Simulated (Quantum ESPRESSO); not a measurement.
Ba2MgH6, space group P-3m1 (No. 164):

```xyz
9
Lattice="5.7750 0.0000 0.0000 -2.8875 5.0013 0.0000 0.0000 0.0000 4.4475" Properties=species:S:1:pos:R:3 pbc="T T T"
Ba     2.8875     1.6671     1.1784
Ba     0.0000     3.3342     3.2692
Mg     0.0000     0.0000     0.0000
H      2.8875     3.2864     3.4371
H      0.0000     1.7149     1.0105
H      1.4852     0.8575     3.4371
H      1.4023     4.1438     1.0105
H      4.2898     0.8575     3.4371
H     -1.4023     4.1438     1.0105
```
The cell was made here from a computed Materials Project entry: strained by -2 % along the unique axis and by +1 % across it, atoms relaxed (PBE without dispersion, pw.x of a modified build of Quantum ESPRESSO, symmetry kept). The parent is Ba2MgH6 in P-3m1; whether this form has been observed was not checked. Stability against distortions was not tested.

```csv
site,Wyckoff letter,site symmetry
Ba,d,3m
Mg,a,-3m
H,i,m
```

Cores are frozen. Against all-electron runs on small test molecules, this scheme's |Vzz| missed by −3 to +1 % on H. Ba, Mg had no test against all-electron runs. Spin–orbit coupling is left out, a limit on Ba.

Q: Where does symmetry force the field gradient to vanish or to be axial, and what does the PAW reconstruction of the field gradient on a scalar-relativistic PBE ground state (Quantum ESPRESSO, JTH datasets) give?

A: 
```
site                                by symmetry  Vzz (a.u.)   η_Q
----  -----------------------------------------  ----------  ----
Ba    axial, η = 0 (an axis of order 3 or more)      -0.611  0.00
Mg    axial, η = 0 (an axis of order 3 or more)       0.102  0.00
H                                     η is free       0.026  0.12
```
